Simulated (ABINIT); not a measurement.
# Converging GW for SiO2 (Ama2) in ABINIT

What does each rung of G0W0 on SiO2 (Ama2) cost, and what does it buy?

Calculated with ABINIT 10.8.3; LDA and many-body steps on it, plane waves.

## Step 1: Set-up

The structure is orthorhombic, space group Ama2 (No. 40). The conventional cell has a = 8.277 Å, b = 8.809 Å, c = 4.962 Å, α = 90.00°, β = 90.00°, γ = 90.00°. Nearest to Si lie 4 O at 1.61 Å. Nearest to O lie 2 Si at 1.61 Å. Nearest to O lie 2 Si at 1.61 Å. Farther neighbours and most contacts between anions are not listed.

As a file:

```cif
data_structure
_symmetry_space_group_name_H-M 'P 1'
_symmetry_Int_Tables_number 1
_cell_length_a 8.2771
_cell_length_b 5.0551
_cell_length_c 5.0551
_cell_angle_alpha 121.214
_cell_angle_beta 90.000
_cell_angle_gamma 90.000
_cell_volume 180.89
loop_
_atom_site_label
_atom_site_type_symbol
_atom_site_fract_x
_atom_site_fract_y
_atom_site_fract_z
_atom_site_occupancy
Si1 Si 0.93733 0.66867 0.34024 1
Si2 Si 0.43733 0.34024 0.66867 1
Si3 Si 0.56267 0.66867 0.34024 1
Si4 Si 0.06267 0.34024 0.66867 1
O5 O 0.00000 0.60342 0.60342 1
O6 O 0.54332 0.03193 0.46533 1
O7 O 0.25000 0.26123 0.57361 1
O8 O 0.45668 0.46533 0.03193 1
O9 O 0.75000 0.57361 0.26123 1
O10 O 0.04332 0.46533 0.03193 1
O11 O 0.50000 0.60342 0.60342 1
O12 O 0.95668 0.03193 0.46533 1
```

The cell and positions are those that the Materials Project relaxed with its own functionals (PBE, PBE+U or r2SCAN), kept fixed.

## Step 2: Empty states on the mesh, 1×2×2 mesh, 588 bands

This step: ABINIT 10.8.3; DFT, LDA, plane waves, norm-conserving pseudopotentials.

The sums over transitions need many empty states on a uniform mesh; this step solves for them.

run.abi

```
acell 3*1.0 Angstrom
rprim 
  8.277060030000 0.000000000000 0.000000000000
  0.000000000000 4.404337970000 2.481015402100
  0.000000000000 -4.404337970000 2.481015402100
ntypat 2
znucl 14 8
natom 12
typat 1 1 1 1 2 2 2 2 2 2 2 2
xred 
  0.937329060000 0.668673480000 0.340236570000
  0.437329060000 0.340236570000 0.668673480000
  0.562670940000 0.668673480000 0.340236570000
  0.062670940000 0.340236570000 0.668673480000
  0.000000000000 0.603416780000 0.603416780000
  0.543319730000 0.031927880000 0.465325530000
  0.250000000000 0.261231990000 0.573612520000
  0.456680270000 0.465325530000 0.031927880000
  0.750000000000 0.573612520000 0.261231990000
  0.043319730000 0.465325530000 0.031927880000
  0.500000000000 0.603416780000 0.603416780000
  0.956680270000 0.031927880000 0.465325530000
pp_dirpath "pseudos"
pseudos "Si.upf, O.upf"
ecut 36
ngkpt 1 2 2
nshiftk 1
shiftk 0 0 0
kptopt 1
chksymbreak 0
iscf -2
irdden 1
istwfk *1
nband 588
nbdbuf 52
tolwfr 1e-09
nstep 60
prtvol 0
indata_prefix "in"
outdata_prefix "out"
tmpdata_prefix "tmp"
```

The run is started by

```sh
$ OMP_NUM_THREADS=2 mpirun -n 3 abinit run.abi > log
```

Numbers of over 12 decimals in the logs are rounded to 6 here.

The program printed:

```text
.Version 10.8.3 of ABINIT. v10.8.2 released Aug 2026.

 Symmetries : space group Am a 2 (# 40); Bravais oC (1-face-center ortho.)
[... echo of the input left out ...]
== DATASET  1 ==================================================================
-   mpi_nproc: 3, omp_nthreads: 2 (-1 if OMP is not activated)

--- !DatasetInfo
iteration_state: {dtset: 1, }
dimensions: {natom: 12, nkpt: 3, mband: 588, nsppol: 1, nspinor: 1, nspden: 1, mpw: 12602, }
cutoff_energies: {ecut:  36.0, pawecutdg:  -1.0, }
[...]
4.17427    4.17703    4.17997    4.18689    4.19030    4.20035    4.20120    4.21780
   4.22530    4.22589    4.24286    4.24781    4.24973    4.25534    4.25781    4.26426
   4.26798    4.27071    4.28265    4.29199
 prteigrs : prtvol=0 or 1, do not print more k-points.

== END DATASET(S) ==============================================================
================================================================================

 -outvars: echo values of variables after computation  --------
            nband         588
             nkpt           3
          spgroup          40
 [... the other variables as echoed above ...]

 Calculation completed.
```

Run time: 6.6 min. Hardware: 3 MPI ranks of Arm Neoverse V2, shared host; peak memory 0.85 GiB.

Numbers from this step:

| Property | Result |
| --- | --- |
| gap | 5.628 eV |
| k of the valence top | 0, 0, 0 |
| k of the conduction bottom | 0, 0, 0 |
| least direct gap | 5.628 eV |
| k points computed | 3 |
| lowest point of the top converged band, above the valence top | 109.4260 eV |

On this mesh the gap is 5.628 eV.

The density comes from a self-consistent run that is not shown.

## Step 3: Screening, 1×2×2 mesh, 131 bands, screening to 68.6 eV

The RPA dielectric matrix is built and inverted for each q.

This step: RPA screening on LDA, plane waves, norm-conserving pseudopotentials.

run.abi: that of step 2 with these lines changed.

```diff
@@ -30,10 +30,11 @@
 chksymbreak 0
-iscf -2
-irdden 1
 istwfk *1
-nband 588
-nbdbuf 52
-tolwfr 1e-09
-nstep 60
-prtvol 0
+occopt 1
+irdwfk 1
+optdriver 3
+nband 131
+ecuteps 2.52
+inclvkb 2
+awtr 1
+symchi 1
 indata_prefix "in"
```

The run is started by

```sh
$ OMP_NUM_THREADS=1 mpirun -n 8 abinit run.abi > log
```

The program printed:

```text
.Version 10.8.3 of ABINIT. v10.8.2 released Aug 2026.

 Symmetries : space group Am a 2 (# 40); Bravais oC (1-face-center ortho.)
[... echo of the input left out ...]
== DATASET  1 ==================================================================
-   mpi_nproc: 8, omp_nthreads: 1 (-1 if OMP is not activated)

--- !DatasetInfo
iteration_state: {dtset: 1, }
dimensions: {natom: 12, nkpt: 3, mband: 131, nsppol: 1, nspinor: 1, nspden: 1, mpw: 12602, }
cutoff_energies: {ecut:  36.0, pawecutdg:  -1.0, }
electrons: {nelect:   6.40000000E+01, charge:   0.00000000E+00, occopt:   1.00000000E+00, tsmear:   1.00000000E-02, }

 SCREENING: Calculation of the susceptibility and dielectric matrices

 Based on a program developped by R.W. Godby, V. Olevano, G. Onida, and L. Reining.
 Incorporated in ABINIT by V. Olevano, G.-M. Rignanese, and M. Torrent.
.Using double precision arithmetic ; gwpc =  8

[... cell and pseudopotentials left out ...]
--------------------------------------------------------------------------------

 ==== K-mesh for the wavefunctions ====
 Number of points in the irreducible wedge :     3
[... list of points left out ...]
 Together with  4 symmetry operations and time-reversal symmetry
 yields     4 points in the full Brillouin Zone.

 ==== Q-mesh for the screening function ====
 Number of points in the irreducible wedge :     3
[... list of points left out ...]
 Together with  4 symmetry operations and time-reversal symmetry
 yields     4 points in the full Brillouin Zone.

 setmesh: FFT mesh size selected  =    54x   27x   27
          total number of points  =        39366

 vcoul_init : cutoff-mode = AUXILIARY_FUNCTION
 q-points for optical limit:   1
     1)      0.000010    0.000020    0.000030

- screening: taking advantage of time-reversal symmetry
- Maximum band index for partially occupied states nbvw = 32
- Remaining bands to be divided among processors   nbcw = 99
- Number of bands treated by each node ~12

 Number of electrons calculated from density =   64.0000; Expected =   64.0000
 average of density, n =  0.052428
 r_s =    1.6575
 omega_plasma =   22.0871 [eV]

 calculating chi0 at frequencies [eV] :
  1    0.000000E+00    0.000000E+00
  2    0.000000E+00    2.208712E+01

--------------------------------------------------------------------------------
  q-point number  1        q = ( 0.000000, 0.000000, 0.000000) [r.l.u.]
--------------------------------------------------------------------------------
[... chi0 elements left out ...]
 For q-point:  0.000010 0.000020 0.000030
  dielectric constant =   2.1515
  dielectric constant without local fields =   2.3163

  Average fulfillment of the sum rule on Im[epsilon] for q-point    1 :     46.14  [%]
[... wings left out ...]
  q-point number  2        q = ( 0.000000, 0.500000, 0.000000) [r.l.u.]
--------------------------------------------------------------------------------
[... chi0 elements left out ...]
  Average fulfillment of the sum rule on Im[epsilon] for q-point    2 :     48.86  [%]

 [... 1 further q-points ...]
```

Wall time 28 s (8 MPI ranks); peak memory 2.7 GiB; 3.7 min of CPU time.

Numbers from this step:

- ε∞ with local fields, on this mesh, along the program's q direction: 2.151
- the same without local fields: 2.316
- plasma frequency: 22.09 eV
- plane waves in the screening matrix: 245

Local fields lower ε∞ by 7 %. On a Γ-centred mesh this coarse the value itself is usually too large, while a short band sum pulls it down.

## Step 4: 131 bands, 68.6 eV

The self-energy is evaluated for the states that the input lists, and the levels follow from it, in one-shot runs by the linearised quasiparticle equation.

This step: G0W0 on LDA, plane waves, norm-conserving pseudopotentials.

run.abi: that of step 3 with these lines changed.

```diff
@@ -33,8 +33,19 @@
 irdwfk 1
-optdriver 3
+optdriver 4
 nband 131
+gwcalctyp 0
+ecutsigx 36
+symsigma 1
+nkptgw 3
+kptgw 
+  0.0000000000 0.0000000000 0.0000000000
+  0.0000000000 0.5000000000 0.0000000000
+  0.0000000000 0.5000000000 0.5000000000
+bdgw 
+  31 34
+  31 34
+  31 34
 ecuteps 2.52
-inclvkb 2
-awtr 1
-symchi 1
+irdscr 1
+ppmodel 1
 indata_prefix "in"
```

The program printed:

```text
.Version 10.8.3 of ABINIT. v10.8.2 released Aug 2026.

 Symmetries : space group Am a 2 (# 40); Bravais oC (1-face-center ortho.)
[... echo of the input left out ...]
== DATASET  1 ==================================================================
-   mpi_nproc: 8, omp_nthreads: 1 (-1 if OMP is not activated)

--- !DatasetInfo
iteration_state: {dtset: 1, }
dimensions: {natom: 12, nkpt: 3, mband: 131, nsppol: 1, nspinor: 1, nspden: 1, mpw: 12602, }
cutoff_energies: {ecut:  36.0, pawecutdg:  -1.0, }
electrons: {nelect:   6.40000000E+01, charge:   0.00000000E+00, occopt:   1.00000000E+00, tsmear:   1.00000000E-02, }

 SIGMA: Calculation of the GW corrections

 Based on a program developped by R.W. Godby, V. Olevano, G. Onida, and L. Reining.
 Incorporated in ABINIT by V. Olevano, G.-M. Rignanese, and M. Torrent.
.Using double precision arithmetic ; gwpc =  8

[... cell and pseudopotentials left out ...]
--------------------------------------------------------------------------------

 ==== K-mesh for the wavefunctions ====
 Number of points in the irreducible wedge :     3
[... list of points left out ...]
 Together with  4 symmetry operations and time-reversal symmetry
 yields     4 points in the full Brillouin Zone.

 ==== Q-mesh for screening function ====
 Number of points in the irreducible wedge :     3
[... list of points left out ...]
 Together with  4 symmetry operations and time-reversal symmetry
 yields     4 points in the full Brillouin Zone.

 vcoul_init : cutoff-mode = AUXILIARY_FUNCTION
 q-points for optical limit:   1
     1)      0.000010    0.000020    0.000030
 setmesh: FFT mesh size selected  =    90x   45x   45
          total number of points  =       182250

 Number of electrons calculated from density =   64.0000; Expected =   64.0000
 average of density, n =  0.052428
 r_s =    1.6575
 omega_plasma =   22.0871 [eV]

 === KS Band Gaps ===
  >>>> For spin  1
   Minimum direct gap =   5.6281 [eV], located at k-point      :   0.0000  0.0000  0.0000
   Fundamental gap    =   5.6281 [eV], Top of valence bands at :   0.0000  0.0000  0.0000
                                       Bottom of conduction at :   0.0000  0.0000  0.0000
 SIGMA fundamental parameters:
 PLASMON POLE MODEL  1
 number of plane-waves for SigmaX                12589
 number of plane-waves for SigmaC and W            245
 number of plane-waves for wavefunctions         12589
 number of bands                                   131
 number of independent spin polarizations            1
 number of spinorial components                      1
 number of k-points in IBZ                           3
 number of q-points in IBZ                           3
 number of symmetry operations                       4
 number of k-points in BZ                            4
 number of q-points in BZ                            4
 number of frequencies for dSigma/dE                 9
 frequency step for dSigma/dE [eV]                0.25
 number of omega for Sigma on real axis              0
 max omega for Sigma on real axis  [eV]           0.00
 zcut for avoiding poles [eV]                     0.10

 EPSILON^-1 parameters (SCR file):
 dimension of the eps^-1 matrix on file            245
 dimension of the eps^-1 matrix used               245
 number of plane-waves for wavefunctions         12589
 number of bands                                   131
 number of q-points in IBZ                           3
 number of frequencies                               2
 number of real frequencies                          1
 number of imag frequencies                          1

 matrix elements of self-energy operator (all in [eV])

 Perturbative Calculation

--- !SelfEnergy_ee
iteration_state: {dtset: 1, }
kpoint     : [   0.000,    0.000,    0.000, ]
spin       : 1
KS_gap     :    5.628
QP_gap     :    8.623
Delta_QP_KS:    2.995
data: !SigmaeeData |
     Band     E0 <VxcDFT>   SigX SigC(E0)      Z dSigC/dE  Sig(E)    E-E0       E
       31  -1.340 -19.454 -25.259   4.141   0.823  -0.215 -20.824  -1.370  -2.710
       32  -1.233 -19.687 -25.482   4.157   0.823  -0.215 -21.035  -1.348  -2.581
       33   4.396  -9.591  -5.100  -2.628   0.883  -0.132  -7.945   1.646   6.042
       34   6.749 -11.956  -6.542  -2.911   0.869  -0.151  -9.781   2.175   8.924

--- !SelfEnergy_ee
iteration_state: {dtset: 1, }
kpoint     : [   0.000,    0.500,    0.000, ]
spin       : 1
KS_gap     :    8.011
QP_gap     :   11.441
Delta_QP_KS:    3.431
data: !SigmaeeData |
     Band     E0 <VxcDFT>   SigX SigC(E0)      Z dSigC/dE  Sig(E)    E-E0       E
       31  -1.687 -19.591 -25.461   4.179   0.821  -0.217 -20.980  -1.390  -3.076
       32  -1.370 -19.543 -25.354   4.146   0.823  -0.215 -20.913  -1.370  -2.740
[...]
--- !SelfEnergy_ee
iteration_state: {dtset: 1, }
kpoint     : [   0.000,    0.500,    0.500, ]
spin       : 1
KS_gap     :    7.984
QP_gap     :   11.449
Delta_QP_KS:    3.465
data: !SigmaeeData |
     Band     E0 <VxcDFT>   SigX SigC(E0)      Z dSigC/dE  Sig(E)    E-E0       E
[...]
32  -1.308 -19.589 -25.383   4.148   0.823  -0.215 -20.943  -1.354  -2.662
       33   6.676 -11.692  -6.486  -2.781   0.870  -0.149  -9.582   2.111   8.787
       34   7.010  -9.621  -5.221  -2.353   0.880  -0.136  -7.820   1.802   8.812

 New Fermi energy :        8.254123E-02 Ha ,    2.246061E+00 eV

 === QP Band Gaps ===
  >>>> For spin  1
   Minimum direct gap =   8.6227 [eV], located at k-point      :   0.0000  0.0000  0.0000
   Fundamental gap    =   8.6227 [eV], Top of valence bands at :   0.0000  0.0000  0.0000
                                       Bottom of conduction at :   0.0000  0.0000  0.0000

== END DATASET(S) ==============================================================
================================================================================

 -outvars: echo values of variables after computation  --------
           etotal      0.0000000000E+00
            nband         131
             nkpt           3
          spgroup          40
 [... the other variables as echoed above ...]

 Calculation completed.
```

It took 5.1 s on 8 MPI ranks; peak memory 1.6 GiB; 40 s of CPU time.

This step gave:

```yaml
g0w0_gap_on_the_points_computed: 8.623 eV
starting_gap_on_the_mesh: 5.628 eV
k_of_the_valence_top: 0, 0, 0
k_of_the_conduction_bottom: 0, 0, 0
z_at_the_valence_top: 0.823
z_at_the_conduction_bottom: 0.883
least_direct_g0w0_gap_on_the_computed_points: 8.623 eV
```

The gap on the mesh goes from 5.63 eV to 8.62 eV, a correction of +2.99 eV.

## Step 5: Screening, 1×2×2 mesh, 184 bands, screening to 90.6 eV

This step: RPA screening on LDA, plane waves, norm-conserving pseudopotentials.

run.abi: that of step 4 with these lines changed.

```diff
@@ -33,19 +33,8 @@
 irdwfk 1
-optdriver 4
-nband 131
-gwcalctyp 0
-ecutsigx 36
-symsigma 1
-nkptgw 3
-kptgw 
-  0.0000000000 0.0000000000 0.0000000000
-  0.0000000000 0.5000000000 0.0000000000
-  0.0000000000 0.5000000000 0.5000000000
-bdgw 
-  31 34
-  31 34
-  31 34
-ecuteps 2.52
-irdscr 1
-ppmodel 1
+optdriver 3
+nband 184
+ecuteps 3.33
+inclvkb 2
+awtr 1
+symchi 1
 indata_prefix "in"
```

The program printed:

```text
.Version 10.8.3 of ABINIT. v10.8.2 released Aug 2026.

 Symmetries : space group Am a 2 (# 40); Bravais oC (1-face-center ortho.)
[... echo of the input left out ...]
== DATASET  1 ==================================================================
-   mpi_nproc: 8, omp_nthreads: 1 (-1 if OMP is not activated)

--- !DatasetInfo
iteration_state: {dtset: 1, }
dimensions: {natom: 12, nkpt: 3, mband: 184, nsppol: 1, nspinor: 1, nspden: 1, mpw: 12602, }
cutoff_energies: {ecut:  36.0, pawecutdg:  -1.0, }
electrons: {nelect:   6.40000000E+01, charge:   0.00000000E+00, occopt:   1.00000000E+00, tsmear:   1.00000000E-02, }

 SCREENING: Calculation of the susceptibility and dielectric matrices

 Based on a program developped by R.W. Godby, V. Olevano, G. Onida, and L. Reining.
 Incorporated in ABINIT by V. Olevano, G.-M. Rignanese, and M. Torrent.
.Using double precision arithmetic ; gwpc =  8

[... cell and pseudopotentials left out ...]
--------------------------------------------------------------------------------

 ==== K-mesh for the wavefunctions ====
 Number of points in the irreducible wedge :     3
[... list of points left out ...]
 Together with  4 symmetry operations and time-reversal symmetry
 yields     4 points in the full Brillouin Zone.

 ==== Q-mesh for the screening function ====
 Number of points in the irreducible wedge :     3
[... list of points left out ...]
 Together with  4 symmetry operations and time-reversal symmetry
 yields     4 points in the full Brillouin Zone.

 setmesh: FFT mesh size selected  =    60x   30x   30
          total number of points  =        54000

 vcoul_init : cutoff-mode = AUXILIARY_FUNCTION
 q-points for optical limit:   1
     1)      0.000010    0.000020    0.000030

- screening: taking advantage of time-reversal symmetry
- Maximum band index for partially occupied states nbvw = 32
- Remaining bands to be divided among processors   nbcw = 152
- Number of bands treated by each node ~19

 Number of electrons calculated from density =   64.0000; Expected =   64.0000
 average of density, n =  0.052428
 r_s =    1.6575
 omega_plasma =   22.0871 [eV]

 calculating chi0 at frequencies [eV] :
  1    0.000000E+00    0.000000E+00
  2    0.000000E+00    2.208712E+01

--------------------------------------------------------------------------------
  q-point number  1        q = ( 0.000000, 0.000000, 0.000000) [r.l.u.]
--------------------------------------------------------------------------------
[... chi0 elements left out ...]
 For q-point:  0.000010 0.000020 0.000030
  dielectric constant =   2.1545
  dielectric constant without local fields =   2.3370

  Average fulfillment of the sum rule on Im[epsilon] for q-point    1 :     56.25  [%]
[... wings left out ...]
  q-point number  2        q = ( 0.000000, 0.500000, 0.000000) [r.l.u.]
--------------------------------------------------------------------------------
[... chi0 elements left out ...]
  Average fulfillment of the sum rule on Im[epsilon] for q-point    2 :     58.88  [%]

 [... 1 further q-points ...]
```

Elapsed: 43 s, on 8 MPI ranks; peak memory 3.1 GiB; 5.7 min of CPU time.

Numbers from this step:

* ε∞ with local fields, on this mesh, along the program's q direction: 2.155
* the same without local fields: 2.337
* plasma frequency: 22.09 eV
* plane waves in the screening matrix: 357

[end of part 1 of 2]

[Paths, hosts, dates, memory and timing lines, banners, echoed tables and standing remarks are left out of the program output.]

[Logs are printed without paths, hosts, clocks, repeated set-up lines and the standing remarks that a program may print on its own settings, such as how far it seeks lower states.]

[Runs of the session that timed out or met a known fault of the program may be left out.]

[Hosts, paths, dates, database ids (printed as entryN), source tags and the programs' standing remarks are cut or masked in the printed files.]

[G0W0 gaps are taken among the corrected bands and points alone; a level outside them can change the order at an edge.]

[Where the unnamed code stands beside ABINIT at settings called matched, ABINIT's density can come from a denser mesh and the files from another edition; pairs whose starting gaps differed by over 0.03 eV were left out, so agreement reads better than it is.]
